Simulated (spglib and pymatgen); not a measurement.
Total pair distribution g(r) of the ideal crystal, all pairs weighted alike, broadened by a Gaussian of σ = 0.08 Å:

```
r (Å) | g(r)
      1.3 |  0.00
      1.4 |  0.01
      1.5 | ### 0.21
      1.6 | ############## 0.95
      1.7 | ############## 0.94
      1.8 | ####### 0.47
      1.9 | ################# 1.13
      2.0 | ################## 1.20
      2.1 | #################### 1.32
      2.2 | ############################## 2.03
      2.3 | ###################### 1.49
      2.4 | ########### 0.72
      2.5 | ######## 0.53
      2.6 | ########### 0.75
      2.7 | ######### 0.59
      2.8 | ############ 0.79
      2.9 | ################## 1.20
      3.0 | ############# 0.89
      3.1 | ########## 0.66
      3.2 | ################### 1.26
      3.3 | ###################### 1.50
      3.4 | ################## 1.23
      3.5 | ############# 0.87
      3.6 | ########### 0.76
      3.7 | ############ 0.82
      3.8 | ###################### 1.47
      3.9 | ########################## 1.76
      4.0 | ################## 1.24
      4.1 | ########## 0.67
      4.2 | ####### 0.47
      4.3 | ######## 0.51
      4.4 | ############# 0.90
      4.5 | ################ 1.10
      4.6 | ########### 0.72
      4.7 | ########## 0.68
      4.8 | ############## 0.97
      4.9 | ################### 1.31
      5.0 | ################# 1.14
      5.1 | ############### 1.04
      5.2 | ###################### 1.47
      5.3 | #################### 1.38
      5.4 | ############## 0.91
      5.5 | ########### 0.75
      5.6 | ########### 0.75
      5.7 | ############## 0.95
      5.8 | ##################### 1.40
      5.9 | #################### 1.36
      6.0 | ############### 1.04
```

To which candidate does the pair distribution belong?
A. TbMnSi, Pnma (No. 62), a = 7.0349 Å, b = 4.1163 Å, c = 7.5803 Å, α = β = γ = 90.00°
B. CuSiO3, Pmma (No. 51), a = 8.9581 Å, b = 2.8603 Å, c = 4.9182 Å, α = β = γ = 90.00°
C. Mn4SiO7, P6₃ (No. 173), a = b = 8.1281 Å, c = 4.9402 Å, α = β = 90.00°, γ = 120.00°
D. Li2Si2O5, Ccc2 (No. 37), a = 5.7908 Å, b = 14.6136 Å, c = 4.7695 Å, α = β = γ = 90.00°

C, Mn4SiO7, P6₃ (No. 173), a = b = 8.1281 Å, c = 4.9402 Å, α = β = 90.00°, γ = 120.00°

Other candidates: TbMnSi, DFT-relaxed, Materials Project mp-20597; CuSiO3, DFT-relaxed, Materials Project mp-16053; Li2Si2O5, DFT-relaxed, Materials Project mp-4117.

Coordinates from mp-18442 of the Materials Project (computed, not measured). Worked out with spglib and pymatgen to 0.01 Å.
